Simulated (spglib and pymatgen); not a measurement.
Space group Pmmn, origin choice 1 (No. 59); a = 3.141 Å, b = 3.619 Å, c = 7.926 Å, α = 90.00°, β = 90.00°, γ = 90.00°

```csv
atom,site,symmetry,x,y,z
Al,2b,mm2,0.0000,0.5000,0.1036
Cl,2a,mm2,0.0000,0.0000,0.6855
O,2a,mm2,0.0000,0.0000,0.0486
```

Problem. List the strongest reflections for Ag Kα radiation (λ = 0.560885 Å).

Solution. Simulated powder pattern, Ag Kα, λ = 0.560885 Å (kinematic, ideal powder, no thermal factors, no anomalous dispersion; the 30 strongest lines at most, above 1 %, up to 2θ = 30°):

| 2θ (°) | d (Å) | I/Imax (%) | hkl |
|---|---|---|---|
| 4.06 | 7.926 | 100 | (001) |
| 9.77 | 3.292 | 84 | (011) |
| 11.02 | 2.920 | 4.2 | (101) |
| 12.19 | 2.642 | 13 | (003) |
| 13.08 | 2.462 | 72 | (102) |
| 13.58 | 2.372 | 10 | (110) |
| 14.18 | 2.273 | 12 | (111) |
| 15.84 | 2.036 | 7.4 | (112) |
| 15.94 | 2.022 | 27 | (103) |
| 17.83 | 1.810 | 23 | (020) |
| 18.28 | 1.765 | 38 | (113) |
| 18.29 | 1.764 | 3.7 | (021) |
| 18.57 | 1.738 | 8.1 | (014) |
| 20.38 | 1.585 | 8.5 | (005) |
| 20.57 | 1.571 | 14 | (200) |
| 20.97 | 1.541 | 2.3 | (201) |
| 21.25 | 1.521 | 6.7 | (114) |
| 21.65 | 1.493 | 3.7 | (023) |
| 22.18 | 1.458 | 28 | (122) |
| 22.27 | 1.452 | 3.9 | (015) |
| 22.82 | 1.418 | 14 | (211) |
| 23.98 | 1.350 | 2.6 | (203) |
| 24.01 | 1.348 | 14 | (123) |
| 26.12 | 1.241 | 6.7 | (016) |
| 27.20 | 1.192 | 11 | (025)+(031) |
| 27.35 | 1.186 | 11 | (220) |
| 27.85 | 1.165 | 5.2 | (214) |
| 28.13 | 1.154 | 6.8 | (116)+(032) |
| 29.11 | 1.116 | 5.5 | (205) |
| 29.14 | 1.115 | 3.7 | (131)+(125) |

Structure: Materials Project mp-27863, relaxed with DFT. By spglib and pymatgen, symprec 0.01 Å.
